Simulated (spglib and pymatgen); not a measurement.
**KDy(CO$_{3}$)$_{2}$ in C2/c**

Space group C2/c (No. 15); a = 8.497 Å, b = 9.633 Å, c = 7.070 Å, α = 90.00°, β = 110.45°, γ = 90.00°

```json
[
 {"atom": "K", "site": "4e", "symmetry": "2", "x": "0.0000", "y": "0.1194", "z": "0.2500"},
 {"atom": "Dy", "site": "4e", "symmetry": "2", "x": "0.0000", "y": "0.5924", "z": "0.2500"},
 {"atom": "C", "site": "8f", "symmetry": "1", "x": "0.2297", "y": "0.3736", "z": "0.2488"},
 {"atom": "O", "site": "8f", "symmetry": "1", "x": "0.3242", "y": "0.2679", "z": "0.2659"},
 {"atom": "O", "site": "8f", "symmetry": "1", "x": "0.2326", "y": "0.0249", "z": "0.6230"},
 {"atom": "O", "site": "8f", "symmetry": "1", "x": "0.0829", "y": "0.3830", "z": "0.1011"}
]
```

### Question
Do the factor-group analysis of the Γ-point phonons.

### Answer
Point group 2/m, 20 atoms in the primitive cell, 60 modes. Γ = 14Ag + 16Bg + 14Au + 16Bu. Acoustic: Au + 2Bu. IR active: 13Au + 14Bu. Raman active: 14Ag + 16Bg. Silent: none. (Labels as in phonopy's character tables, standard setting.)

The structure is the DFT-relaxed one (GGA, GGA+U or r2SCAN) of Materials Project entry mp-9807. Analysis: spglib and pymatgen, 0.01 Å.
